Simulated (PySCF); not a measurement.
Gas-phase reaction: GaF3 + 3 HF ⇌ GaH3 + 6 F

Method: PySCF energies plus ideal-gas RRHO corrections (1 bar). † marks an energy on the PBE0/def2-TZVP geometry and frequencies; other levels use their own. MP2 and CCSD(T) freeze the core. Open shells (unrestricted): F (multiplicity 2, electronic degeneracy 6); the rest are closed-shell singlets. Spin-orbit splitting is ignored; it lowers the true energy and changes the entropy of F. Ga: all electrons, no relativistic terms. GaH3: computed as isolated molecules; such fragments, hydroxides, amides, oligomers or adducts are transient or little studied in the gas. MP2 isn't extrapolated to the basis-set limit; its ΔH°(298 K) is 2284.8 kJ in def2-SVP and 2439.1 kJ in def2-TZVPP. CCSD(T) isn't extrapolated to the basis-set limit; its ΔH°(298 K) is 2120.1 kJ in def2-SVP and 2255.9 kJ in def2-TZVPP. The harmonic model lacks anharmonicity and excited electronic states, which grow with temperature; levels with a mode under 35 cm⁻¹ are left out.

| level | ΔE electronic, kJ | ΔH°(298 K), kJ | ΔS°(298 K), J/K | ΔG°(1000 K), kJ |
|---|---|---|---|---|
| CCSD(T)/def2-TZVPP† | 2291 | 2256 | 368 | 1880 |
| MP2/def2-SVP† | 2320 | 2285 | 368 | 1909 |
| PBE/def2-SVP | 2359 | 2325 | 366 | 1951 |
| PBE/def2-TZVP† | 2392 | 2356 | 368 | 1980 |
| PBE0/def2-SVP† | 2215 | 2179 | 368 | 1804 |
| ωB97M-V/def2-TZVP† | 2293 | 2258 | 368 | 1882 |
| ωB97X-V/def2-TZVP† | 2285 | 2250 | 368 | 1874 |
ΔH° is lowest at PBE0/def2-SVP† and highest at PBE/def2-TZVP†. No reference value is set beside these.
